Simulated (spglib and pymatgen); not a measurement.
Space group P4/mbm (No. 127); a = b = 7.750 Å, c = 3.870 Å, α = β = γ = 90.00°

```json
[
 {"atom": "Sm", "site": "4h", "symmetry": "m.2m", "x": "0.1706", "y": "0.3294", "z": "0.5000"},
 {"atom": "Mg", "site": "2a", "symmetry": "4/m..", "x": "0.0000", "y": "0.0000", "z": "0.0000"},
 {"atom": "Pd", "site": "4g", "symmetry": "m.2m", "x": "0.3701", "y": "0.1299", "z": "0.0000"}
]
```

Problem. Expand the sites to the full conventional cell.

Solution. 10 atoms, in fractional coordinates:

```
atom       x       y       z
----  ------  ------  ------
Sm    0.1706  0.3294  0.5000
Sm    0.3294  0.8294  0.5000
Sm    0.6706  0.1706  0.5000
Sm    0.8294  0.6706  0.5000
Mg    0.0000  0.0000  0.0000
Mg    0.5000  0.5000  0.0000
Pd    0.1299  0.6299  0.0000
Pd    0.3701  0.1299  0.0000
Pd    0.6299  0.8701  0.0000
Pd    0.8701  0.3701  0.0000
```

The structure is the DFT-relaxed one (GGA, GGA+U or r2SCAN) of Materials Project entry mp-1207144. By spglib and pymatgen, symprec 0.01 Å.
